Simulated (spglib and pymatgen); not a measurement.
Simulated powder pattern, Cu Kα, λ = 1.54184 Å (kinematic, ideal powder, no thermal factors, no anomalous dispersion; the 14 strongest lines at most, above 1 %, up to 2θ = 90°):

| 2θ (°) | I/Imax (%) |
|---|---|
| 20.64 | 46 |
| 25.35 | 74 |
| 29.35 | 100 |
| 36.15 | 19 |
| 41.99 | 71 |
| 47.23 | 13 |
| 49.68 | 29 |
| 52.05 | 24 |
| 56.58 | 13 |
| 60.89 | 11 |
| 67.03 | 10 |
| 69.01 | 28 |
| 76.71 | 20 |
| 80.46 | 7.4 |

**Question.** To which candidate does the pattern belong?
(A) Cs2RbYCl6, Fm-3m (No. 225), a = b = c = 11.5742 Å, α = β = γ = 90.00°
(B) Cs2RbYBr6, Fm-3m (No. 225), a = b = c = 12.1723 Å, α = β = γ = 90.00°
(C) Cs2RbYI6, Fm-3m (No. 225), a = b = c = 13.0492 Å, α = β = γ = 90.00°
(D) Cs2YAgBr6, Fm-3m (No. 225), a = b = c = 11.4054 Å, α = β = γ = 90.00°

**Answer.** B, Cs2RbYBr6, Fm-3m (No. 225), a = b = c = 12.1723 Å, α = β = γ = 90.00°

Other candidates: Cs2RbYCl6, DFT-relaxed, Materials Project mp-1112114; Cs2RbYI6, DFT-relaxed, Materials Project mp-1112507; Cs2YAgBr6, DFT-relaxed, Materials Project mp-1112323.

Coordinates from mp-1112113 of the Materials Project (computed, not measured). Analysis: spglib and pymatgen, 0.01 Å.
